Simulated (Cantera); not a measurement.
Standard-state values (1 bar) from the NASA 1993 polynomials, evaluated with Cantera. Values are per mole of reaction as written; species without (g) are pure solids or liquids, kept so even where they would boil at 1 bar.

Between 698 and 1048 K, where is each reaction favourable under standard conditions?
- 6 LiF + 2 N2O(g) = O2(g) + 2 NF3(g) + 2 Li3N
- 2 NF3(g) + 4 Li(g) + Li2O = N2O(g) + 6 LiF


- 6 LiF + 2 N2O(g) = O2(g) + 2 NF3(g) + 2 Li3N: ΔG° is 2814 kJ at 698 K and 2754 kJ at 1048 K; it stays positive (K < 1). ΔH° is 2936 kJ and ΔS° 174 J/K at 1048 K.
- 2 NF3(g) + 4 Li(g) + Li2O = N2O(g) + 6 LiF: ΔG° is -2930 kJ at 698 K and -2713 kJ at 1048 K; it stays negative (K > 1). ΔH° is -3348 kJ and ΔS° -606 J/K at 1048 K.
